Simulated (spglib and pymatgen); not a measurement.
**PrTeAs in Pnma**

Space group Pnma (No. 62); a = 7.8251 Å, b = 4.1635 Å, c = 10.3096 Å, α = β = γ = 90.00°

```
atom  site  symmetry       x       y       z
----  ----  --------  ------  ------  ------
Pr      4c       .m.  0.2258  0.2500  0.3424
Te      4c       .m.  0.0909  0.2500  0.6491
As      4c       .m.  0.0899  0.2500  0.0382
```

### Question
List all atoms of the conventional cell.

### Answer
12 atoms, in fractional coordinates:

| atom | x | y | z |
|---|---|---|---|
| Pr | 0.2258 | 0.2500 | 0.3424 |
| Pr | 0.2742 | 0.7500 | 0.8424 |
| Pr | 0.7258 | 0.2500 | 0.1576 |
| Pr | 0.7742 | 0.7500 | 0.6576 |
| Te | 0.0909 | 0.2500 | 0.6491 |
| Te | 0.4091 | 0.7500 | 0.1491 |
| Te | 0.5909 | 0.2500 | 0.8509 |
| Te | 0.9091 | 0.7500 | 0.3509 |
| As | 0.0899 | 0.2500 | 0.0382 |
| As | 0.4101 | 0.7500 | 0.5382 |
| As | 0.5899 | 0.2500 | 0.4618 |
| As | 0.9101 | 0.7500 | 0.9618 |

Coordinates from mp-1209288 of the Materials Project (computed, not measured). Worked out with spglib and pymatgen to 0.01 Å.
